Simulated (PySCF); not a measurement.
Gas-phase reaction: 4 C4H6 (butadiene) ⇌ 4 C3H4 (allene) + C4H8 (isobutene)

Computed with PySCF and rigid-rotor harmonic-oscillator thermochemistry at 1 bar. The comparison is the NASA 1993 polynomial table, which mixes measured and estimated data. † marks an energy on the PBE0/def2-TZVP geometry and frequencies; other levels use their own. MP2 freezes the core. 6-31G* has spherical d functions here. All species are closed-shell singlets. B3LYP is the form with VWN-RPA correlation. MP2 isn't extrapolated to the basis-set limit.

B3LYP/6-31G* gives ΔH°(298 K) = 268.2 kJ.

Q: What does MP2/def2-SVP† give, and where does the table lie?

A: MP2/def2-SVP†: 321.6 kJ. Table: 306.6 kJ.
